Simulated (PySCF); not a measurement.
All values below come from B3LYP-D3(BJ)/def2-TZVP // PBE-D3(BJ)/def2-SVP (PySCF). Gas-phase values, no solvent. One relaxed conformer stands for a flexible species; it need not be the lowest. B3LYP has the VWN-RPA correlation part, as in Gaussian. 

Reference species: [Zr(OH)4] (neutral, multiplicity 1).

The HOMO–LUMO gap is 7.89 eV and the LUMO comes out as -0.29 eV.

Changed species: [Zr(OH)3(H)] (1 of 4 OH replaced by H; the reference has 0 of 4 OH replaced by H).

Question: Give the shifts of the HOMO–LUMO gap and LUMO.

Answer: the HOMO–LUMO gap falls by 0.92 eV, to 6.97 eV; the LUMO falls by 0.13 eV, to -0.42 eV.
